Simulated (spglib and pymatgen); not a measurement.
Space group P4/nmm, origin choice 1 (No. 129); a = b = 3.695 Å, c = 9.704 Å, α = β = γ = 90.00°

| atom | site | symmetry | x | y | z |
|---|---|---|---|---|---|
| Ho | 2c | 4mm | 0.5000 | 0.0000 | 0.2310 |
| Cu | 2b | -4m2 | 0.5000 | 0.5000 | 0.5000 |
| P | 2a | -4m2 | 0.0000 | 0.0000 | 0.0000 |
| P | 2c | 4mm | 0.0000 | 0.5000 | 0.3456 |

Question: Decompose the zone-centre vibrations into irreducible representations and say which are IR or Raman active.

Answer: Point group 4/mmm, 8 atoms in the primitive cell, 24 modes. Γ = 2A1g + 2B1g + 4Eg + 4A2u + 4Eu. Acoustic: A2u + Eu. IR active: 3A2u + 3Eu. Raman active: 2A1g + 2B1g + 4Eg. Silent: none. (Labels as in phonopy's character tables, standard setting.)

Question: Which tensor components does the point group allow?

Answer: Point group: 4/mmm
Centre of inversion: yes
Chiral (Sohncke) group: no
Spontaneous polarisation: forbidden
Dielectric tensor: 2 independent; non-zero ε11, ε22, ε33
Piezoelectric tensor: all zero
Elastic tensor: 6 independent; non-zero C11, C12, C13, C22, C23, C33, C44, C55, C66

(Cartesian frame: a along x, b in the xy plane; Voigt indices.)

Coordinates from mp-30195 of the Materials Project (computed, not measured). Worked out with spglib and pymatgen to 0.01 Å.
